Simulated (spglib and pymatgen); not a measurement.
Simulated powder pattern, Cu Kα, λ = 1.54184 Å (kinematic, ideal powder, no thermal factors, no anomalous dispersion; the 14 strongest lines at most, above 1 %, up to 2θ = 90°):

```json
[
 {"2θ (°)": "19.13", "I/Imax (%)": "48"},
 {"2θ (°)": "19.30", "I/Imax (%)": "41"},
 {"2θ (°)": "19.45", "I/Imax (%)": "100"},
 {"2θ (°)": "21.03", "I/Imax (%)": "45"},
 {"2θ (°)": "21.09", "I/Imax (%)": "44"},
 {"2θ (°)": "21.88", "I/Imax (%)": "40"},
 {"2θ (°)": "22.24", "I/Imax (%)": "47"},
 {"2θ (°)": "22.82", "I/Imax (%)": "62"},
 {"2θ (°)": "23.22", "I/Imax (%)": "57"},
 {"2θ (°)": "26.78", "I/Imax (%)": "19"},
 {"2θ (°)": "28.05", "I/Imax (%)": "18"},
 {"2θ (°)": "32.60", "I/Imax (%)": "22"},
 {"2θ (°)": "39.43", "I/Imax (%)": "31"},
 {"2θ (°)": "42.39", "I/Imax (%)": "17"}
]
```

**Question.** To which candidate does the pattern belong?
A) ReP3, Pnma (No. 62), a = 15.3663 Å, b = 3.1485 Å, c = 5.1249 Å, α = β = γ = 90.00°
B) ReF7, P-1 (No. 2), a = 5.0583 Å, b = 5.0961 Å, c = 9.1488 Å, α = 91.07°, β = 93.16°, γ = 114.33°
C) PbF2, Fm-3m (No. 225), a = b = c = 5.9159 Å, α = β = γ = 90.00°
D) KF, Fm-3m (No. 225), a = b = c = 5.3088 Å, α = β = γ = 90.00°

**Answer.** B, ReF7, P-1 (No. 2), a = 5.0583 Å, b = 5.0961 Å, c = 9.1488 Å, α = 91.07°, β = 93.16°, γ = 114.33°

Other candidates: PbF2, DFT-relaxed, Materials Project mp-315; ReP3, DFT-relaxed, Materials Project mp-1188155; KF, DFT-relaxed, Materials Project mp-463.

The structure is the DFT-relaxed one (GGA, GGA+U or r2SCAN) of Materials Project entry mp-643265. Worked out with spglib and pymatgen to 0.01 Å.
